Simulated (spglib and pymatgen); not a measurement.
## Ba4Sb2O: one structure

```yaml
crystal:
  lattice:
    - [-2.65666, 2.65666, 9.20121]
    - [2.65666, -2.65666, 9.20121]
    - [2.65666, 2.65666, -9.20121]
  atoms:
    - { symbol: Ba, position: [0.67066, 0.67066, 0.00000] }
    - { symbol: Ba, position: [0.32934, 0.32934, 0.00000] }
    - { symbol: Ba, position: [0.50000, 0.00000, 0.50000] }
    - { symbol: Ba, position: [0.00000, 0.50000, 0.50000] }
    - { symbol: Sb, position: [0.86250, 0.86250, 0.00000] }
    - { symbol: Sb, position: [0.13750, 0.13750, 0.00000] }
    - { symbol: O, position: [0.50000, 0.50000, 0.00000] }
```

Task: Compute the reciprocal basis b1, b2, b3 (a_i·b_j = 2π δ_ij).

Result: rows in 1/Å:
```
0.0000  1.1825  0.3414
1.1825  0.0000  0.3414
1.1825  1.1825  0.0000
```

Zone volume 0.9549 Å⁻³.

Task: Reduce the Γ-centred 6×6×6 Monkhorst–Pack mesh by symmetry and time reversal: how many points are left?

Result: 30 of 216.

Structure: Materials Project mp-9774, relaxed with DFT. By spglib and pymatgen, symprec 0.01 Å.
